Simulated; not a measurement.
The structure below was handed to an optimiser as a first guess. Ga(Me)3(NH3) (intended: bonds 3 C–Ga, 9 C–H, 1 Ga–N, 3 H–N), positions of C2 and N14 exchanged.

```xyz
17

Ga    -0.2746     0.1410     0.2237
C      1.3573    -0.6735    -1.1097
H      1.0127     2.3707    -0.4558
H     -0.1455     2.7095     0.8196
H     -0.7004     2.5358    -0.8391
C      0.4360    -0.6577     1.9599
H      1.4285    -0.2733     2.2148
H      0.5052    -1.7495     1.9203
H     -0.2174    -0.4167     2.8038
C     -1.8215    -0.7879    -0.7288
H     -2.7863    -0.4022    -0.3873
H     -1.8350    -1.8676    -0.5533
H     -1.7908    -0.6305    -1.8116
N      0.0028     2.1369    -0.1017
H      1.3261    -1.6889    -1.0846
H      2.2772    -0.3741    -0.7997
H      1.2255    -0.3722    -2.0706
```
Charge 0, spin multiplicity 1.

Question: Describe the outcome of relaxing it with PBE0/def2-TZVP, restricted.

Answer: After 30 energy evaluations the energy has fallen by 179.8 kJ/mol and it is the intended molecule with like atoms exchanged. The end point (C3v): minimum.

Final geometry:
```xyz
17

Ga     0.0034    -0.3283     0.0133
C      1.4897    -0.6642    -1.2783
H      0.8742     2.2434     0.2125
H     -0.7350     2.2393     0.5350
H     -0.2093     2.1818    -1.0187
C      0.3945    -0.5438     1.9603
H      1.3535    -0.0994     2.2436
H      0.4488    -1.6054     2.2198
H     -0.3829    -0.1031     2.5920
C     -1.8645    -0.6718    -0.6056
H     -2.6114    -0.2300     0.0611
H     -2.0618    -1.7476    -0.6331
H     -2.0446    -0.2912    -1.6157
N     -0.0195     1.8618    -0.0758
H      1.6668    -1.7392    -1.3794
H      2.4337    -0.2174    -0.9515
H      1.2642    -0.2851    -2.2797
```

Bonds are judged by distance (1.2 times the sum of covalent radii, 1.32 for bridging hydrogen, 1.5 where pieces are held stiffly; atoms across a flat four-ring of two O, N, S or halogen bridges, and doubly bridged s-block atoms, are not joined).
